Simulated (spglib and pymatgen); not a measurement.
# La3(GeRh)4: a form to analyse

```
CELL_PARAMETERS angstrom
     -2.09561     2.12431    12.67061
      2.09561    -2.12431    12.67061
      2.09561     2.12431   -12.67061
ATOMIC_POSITIONS crystal
  La 0.35595 0.35595 0.00000
  La 0.64405 0.64405 0.00000
  La 0.00000 0.50000 0.50000
  Ge 0.45049 0.95049 0.50000
  Ge 0.54951 0.04951 0.50000
  Ge 0.80094 0.80094 0.00000
  Ge 0.19906 0.19906 0.00000
  Rh 0.89909 0.89909 0.00000
  Rh 0.10091 0.10091 0.00000
  Rh 0.24986 0.74986 0.50000
  Rh 0.75014 0.25014 0.50000
```

### Question
Write the same structure as an XYZ file.

### Answer

```xyz
11
Lattice="-2.0956 2.1243 12.6706 2.0956 -2.1243 12.6706 2.0956 2.1243 -12.6706" Properties=species:S:1:pos:R:3 pbc="T T T"
La     0.0000     0.0000     9.0202
La     0.0000     0.0000    16.3210
La     2.0956     0.0000     0.0000
Ge     2.0956     0.0000    11.4160
Ge     0.0000     2.1243     1.2546
Ge     0.0000     0.0000    20.2968
Ge     0.0000     0.0000     5.0444
Rh     0.0000     0.0000    22.7840
Rh     0.0000     0.0000     2.5572
Rh     2.0956     0.0000     6.3318
Rh     0.0000     2.1243     6.3389
```

The structure is the DFT-relaxed one (GGA, GGA+U or r2SCAN) of Materials Project entry mp-15009. Analysis: spglib and pymatgen, 0.01 Å.
